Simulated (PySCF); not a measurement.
Gas-phase reaction: 2 GeCl2 + 3 H2 → Ge2H6 + 4 Cl

Method: PySCF energies plus ideal-gas RRHO corrections (1 bar). † marks an energy on the PBE0/def2-TZVP geometry and frequencies. CCSD(T) freezes the core. Open shells (unrestricted): Cl (multiplicity 2); the rest are closed-shell singlets. Spin-orbit splitting is ignored; it lowers the true energy and changes the entropy of Cl. Ge: all electrons, no relativistic terms. CCSD(T) isn't extrapolated to the basis-set limit.

HF/def2-TZVP† gives ΔH°(298 K) = 639 kJ.

Question: What do ωB97M-V/def2-TZVP†, M06-2X/def2-TZVP†, CCSD(T)/def2-TZVPP† give?

Answer: ωB97M-V/def2-TZVP†: 987 kJ; M06-2X/def2-TZVP†: 1014 kJ; CCSD(T)/def2-TZVPP†: 891 kJ. For scale, ΔH°(298 K) is 639 kJ at this level, 987 kJ at ωB97M-V/def2-TZVP†, and runs from 575 to 1093 kJ over the 19 levels computed.
